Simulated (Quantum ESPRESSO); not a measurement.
# Electric field gradients in Rb₃InBr₆

```yaml
crystal:
  lattice:
    - [0.00000, 5.95189, 5.95189]
    - [5.95189, 0.00000, 5.95189]
    - [5.95189, 5.95189, 0.00000]
  atoms:
    - { symbol: Rb, position: [0.75000, 0.75000, 0.75000] }
    - { symbol: Rb, position: [0.25000, 0.25000, 0.25000] }
    - { symbol: Rb, position: [0.50000, 0.50000, 0.50000] }
    - { symbol: In, position: [0.00000, 0.00000, 0.00000] }
    - { symbol: Br, position: [0.77289, 0.22711, 0.22711] }
    - { symbol: Br, position: [0.22711, 0.77289, 0.77289] }
    - { symbol: Br, position: [0.22711, 0.77289, 0.22711] }
    - { symbol: Br, position: [0.77289, 0.22711, 0.77289] }
    - { symbol: Br, position: [0.22711, 0.22711, 0.77289] }
    - { symbol: Br, position: [0.77289, 0.77289, 0.22711] }
```
Geometry: a computed entry of the Materials Project; it was not checked against measured cells. It is Rb3InBr6 in Fm-3m; whether this form has been observed was not checked. Stability against distortions was not tested.

Principal values are ordered |Vxx| ≤ |Vyy| ≤ |Vzz|, η = (Vxx − Vyy)/Vzz, and C_Q = eQVzz/h is given by its size. Cores are frozen. Against all-electron runs on small test molecules, this scheme's |Vzz| missed by −5 % on Br.

Quadrupole moments taken as inputs (sizes, barn, from the tables of PySCF and pymatgen): ⁸⁵Rb 0.276, ¹¹⁵In 0.77, ⁷⁹Br 0.313.

Question: What do the calculations give at each independent site (field gradients by the PAW reconstruction of the field gradient on a scalar-relativistic PBE ground state (a modified build of Quantum ESPRESSO, JTH datasets), 20 Ha, k-mesh 4×4×4 through Γ)?

Answer: 
```tsv
site	site symmetry	Vzz (a.u.)	η_Q	∣C_Q∣ (MHz)
Rb1 (atoms 1, 2)	-43m	0	–	0 (⁸⁵Rb)
Rb2 (atom 3)	m-3m	0	–	0 (⁸⁵Rb)
In (atom 4)	m-3m	0	–	0 (¹¹⁵In)
Br (atoms 5, 6, 7, 8, 9, 10)	4mm	2.509	0.00	185 (⁷⁹Br)
```
